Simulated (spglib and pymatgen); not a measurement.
## NaCaMgCr(SiO₃)₄ in C2

```cif
data_Ca2Cr2Mg2Na2O24Si8
_chemical_formula_sum 'Na2 Ca2 Mg2 Cr2 Si8 O24'
_space_group_name_H-M_alt 'C2'
_space_group_IT_number 5
_space_group_name_Hall 'C 2y'
_cell_length_a 9.79890
_cell_length_b 8.93664
_cell_length_c 5.33538
_cell_angle_alpha 90.000
_cell_angle_beta 106.786
_cell_angle_gamma 90.000
loop_
_space_group_symop_operation_xyz
  'x, y, z'
  '-x, y, -z'
  'x+1/2, y+1/2, z'
  '-x+1/2, y+1/2, -z'
loop_
_atom_site_label
_atom_site_type_symbol
_atom_site_symmetry_multiplicity
_atom_site_Wyckoff_symbol
_atom_site_fract_x
_atom_site_fract_y
_atom_site_fract_z
_atom_site_occupancy
Na1 Na 2 b 0.50000 0.20130 0.50000 1
Ca1 Ca 2 a 0.00000 0.30210 0.00000 1
Mg1 Mg 2 b 0.50000 0.59150 0.50000 1
Cr1 Cr 2 a 0.00000 0.90565 0.00000 1
Si1 Si 4 c 0.21190 0.40780 0.52260 1
Si2 Si 4 c 0.20990 0.59210 0.01560 1
O1 O 4 c 0.11430 0.91715 0.37980 1
O2 O 4 c 0.38460 0.58285 0.09980 1
O3 O 4 c 0.14610 0.48360 0.75070 1
O4 O 4 c 0.15215 0.51180 0.24770 1
O5 O 4 c 0.13640 0.24950 0.43380 1
O6 O 4 c 0.36015 0.25500 0.05830 1
```

How many optical modes are there at Γ, of which symmetry, and which show in IR and Raman spectra?

Point group 2, 20 atoms in the primitive cell, 60 modes. Γ = 28A + 32B. Acoustic: A + 2B. IR active: 27A + 30B. Raman active: 27A + 30B. Silent: none. (Labels as in phonopy's character tables, standard setting.)

Structure: Materials Project mp-1221077, relaxed with DFT. Worked out with spglib and pymatgen to 0.01 Å.
